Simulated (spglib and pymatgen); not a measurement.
**Ti₅TlS₈ structure problem**

The cell below is in an arbitrary setting: basis, origin, orientation and order of atoms are not standard.

```cif
data_S8Ti5Tl
_chemical_formula_sum 'S8 Ti5 Tl1'
_space_group_name_H-M_alt 'P 1'
_space_group_IT_number 1
_cell_length_a 11.03953
_cell_length_b 9.05419
_cell_length_c 3.44598
_cell_angle_alpha 79.030
_cell_angle_beta 81.021
_cell_angle_gamma 51.625
loop_
_space_group_symop_operation_xyz
  'x, y, z'
loop_
_atom_site_label
_atom_site_type_symbol
_atom_site_fract_x
_atom_site_fract_y
_atom_site_fract_z
_atom_site_occupancy
S1 S 0.23248 0.20919 0.32495 1
S2 S 0.55832 0.18715 0.17305 1
S3 S 0.56634 0.85071 0.83726 1
S4 S 0.22446 0.54563 0.66074 1
S5 S 0.89153 0.02598 0.58703 1
S6 S 0.22683 0.88328 0.99073 1
S7 S 0.56397 0.51306 0.50727 1
S8 S 0.89927 0.37036 0.91097 1
Ti1 Ti 0.38749 0.53328 0.08540 1
Ti2 Ti 0.74619 0.26128 0.04205 1
Ti3 Ti 0.40331 0.86306 0.41260 1
Ti4 Ti 0.04461 0.13506 0.45595 1
Ti5 Ti 0.39540 0.19817 0.74900 1
Tl1 Tl 0.89540 0.69817 0.24900 1
```

**Question.** Find the space group, the conventional cell and the occupied Wyckoff positions.

**Answer.** Monoclinic, point group 2/m, Pearson symbol mS28; the primitive cell holds 14 atoms. Sites, in one of the equivalent choices of origin:

Space group C2/m (No. 12); a = 17.777 Å, b = 3.446 Å, c = 8.930 Å, α = γ = 90.00°, β = 104.54°

| atom | site | symmetry | x | y | z |
|---|---|---|---|---|---|
| Ti | 4i | m | 0.2931 | 0.5000 | 0.1492 |
| Ti | 4i | m | 0.1636 | 0.0000 | 0.4921 |
| Ti | 2d | 2/m | 0.0000 | 0.5000 | 0.5000 |
| Tl | 2a | 2/m | 0.0000 | 0.0000 | 0.0000 |
| S | 4i | m | 0.0759 | 0.0000 | 0.6629 |
| S | 4i | m | 0.3380 | 0.0000 | 0.0039 |
| S | 4i | m | 0.0883 | 0.5000 | 0.3291 |
| S | 4i | m | 0.2583 | 0.0000 | 0.3314 |

Structure: Materials Project mp-1101049, relaxed with DFT. By spglib and pymatgen, symprec 0.01 Å.
